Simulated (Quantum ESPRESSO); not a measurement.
CsLaS2 (R-3m) under strain

```
CsLaS2
1.0
    2.16598     1.25053     8.10065
   -2.16598     1.25053     8.10065
    0.00000    -2.50106     8.10065
Cs La S
1 1 2
Direct
  0.00000   0.00000   0.00000
  0.50000   0.50000   0.50000
  0.22909   0.22909   0.22909
  0.77091   0.77091   0.77091
```
The geometry is a computed Materials Project entry, not a measured one. It is CsLaS2 in R-3m; whether this form has been observed was not checked. Stability against distortions was not tested. The run has no spin polarisation.

Isotropic strain: all lattice vectors are scaled together, so the volume changes by about three times as much; fractional positions kept.

Method: field gradients by PBE PAW (JTH datasets; density from pw.x of a modified build of Quantum ESPRESSO, gradients reconstructed from it by a script), 30 Ha, k-mesh 6×6×6 through Γ. Values are those of the named site's first atom. Cores are frozen. Against all-electron runs on small test molecules, this scheme's |Vzz| missed by −3 % on S. Cs, La had no test against all-electron runs. Spin–orbit coupling is left out, a limit on Cs, La.

Unchanged cell: Vzz Cs (a.u.) = -1.269, Vzz La (a.u.) = 0.761, Vzz S (a.u.) = 0.050.

Question: How do these values move along the path (lattice scale factor: 0.98, 1.02)?

Answer: 
```csv
lattice scale factor,Vzz Cs (a.u.),Vzz La (a.u.),Vzz S (a.u.)
0.98,-1.379,0.799,0.063
1,-1.269,0.761,0.050
1.02,-1.175,0.725,0.038
```
